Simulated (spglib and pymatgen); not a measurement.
# LaAlZn: one structure

```yaml
crystal:
  lattice:
    - [5.36552, -2.33242, 0.00000]
    - [5.36552, 2.33242, 0.00000]
    - [-5.32668, 0.00000, 5.52468]
  atoms:
    - { symbol: La, position: [0.74720, 0.74720, 0.20514] }
    - { symbol: La, position: [0.25280, 0.25280, 0.79486] }
    - { symbol: Al, position: [0.56163, 0.56163, 0.39967] }
    - { symbol: Al, position: [0.43837, 0.43837, 0.60033] }
    - { symbol: Zn, position: [0.06209, 0.06209, 0.22586] }
    - { symbol: Zn, position: [0.93791, 0.93791, 0.77414] }
```

Question: Give it as an XYZ file.

Answer: 
```xyz
6
Lattice="5.3655 -2.3324 0.0000 5.3655 2.3324 0.0000 -5.3267 0.0000 5.5247" Properties=species:S:1:pos:R:3 pbc="T T T"
La     6.9255     0.0000     1.1333
La    -1.5212     0.0000     4.3913
Al     3.8980     0.0000     2.2080
Al     1.5064     0.0000     3.3166
Zn    -0.5368     0.0000     1.2478
Zn     5.9411     0.0000     4.2769
```

Structure: Materials Project mp-1222935, relaxed with DFT. Analysis: spglib and pymatgen, 0.01 Å.
